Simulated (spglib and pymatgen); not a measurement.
**Fe3Ge in Pm-3m**

Space group Pm-3m (No. 221); a = 3.661 Å, b = 3.661 Å, c = 3.661 Å, α = 90.00°, β = 90.00°, γ = 90.00°

```csv
atom,site,symmetry,x,y,z
Fe,3c,4/mm.m,0.0000,0.5000,0.5000
Ge,1a,m-3m,0.0000,0.0000,0.0000
```

Problem. Expand the sites to the full conventional cell.

Solution. 4 atoms, in fractional coordinates:

| atom | x | y | z |
|---|---|---|---|
| Fe | 0.0000 | 0.5000 | 0.5000 |
| Fe | 0.5000 | 0.0000 | 0.5000 |
| Fe | 0.5000 | 0.5000 | 0.0000 |
| Ge | 0.0000 | 0.0000 | 0.0000 |

The structure is the DFT-relaxed one (GGA, GGA+U or r2SCAN) of Materials Project entry mp-20344. (spglib and pymatgen; tolerance 0.01 Å.)
